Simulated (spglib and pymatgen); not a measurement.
**Cs(AsRh)2 in I4/mmm**

```cif
data_As4Cs2Rh4
_chemical_formula_sum 'Cs2 As4 Rh4'
_space_group_name_H-M_alt 'I4/mmm'
_space_group_IT_number 139
_space_group_name_Hall '-I 4 2'
_cell_length_a 4.02088
_cell_length_b 4.02088
_cell_length_c 14.90324
_cell_angle_alpha 90.000
_cell_angle_beta 90.000
_cell_angle_gamma 90.000
loop_
_atom_site_label
_atom_site_type_symbol
_atom_site_symmetry_multiplicity
_atom_site_Wyckoff_symbol
_atom_site_fract_x
_atom_site_fract_y
_atom_site_fract_z
_atom_site_occupancy
Cs1 Cs 2 a 0.00000 0.00000 0.00000 1
As1 As 4 e 0.00000 0.00000 0.34119 1
Rh1 Rh 4 d 0.00000 0.50000 0.25000 1
```

Q: Describe the stacking of atomic layers parallel to (101) and the surface mesh of an ideal cut.

A: Surface mesh 4.021 Å × 7.976 Å, angle 104.6°, area 31.03 Å². The stacking repeats (up to a lateral shift) every 3.882 Å. Layers (atoms within 0.1 Å grouped), per mesh:

| layer | height (Å) | atoms | gap to next (Å) |
|---|---|---|---|
| 1 | 0.00 | As | 0.35 |
| 2 | 0.35 | Rh | 0.97 |
| 3 | 1.32 | Cs | 0.97 |
| 4 | 2.30 | Rh | 0.35 |
| 5 | 2.65 | As | 1.23 |

Structure: Materials Project mp-569012, relaxed with DFT. Analysis: spglib and pymatgen, 0.01 Å.
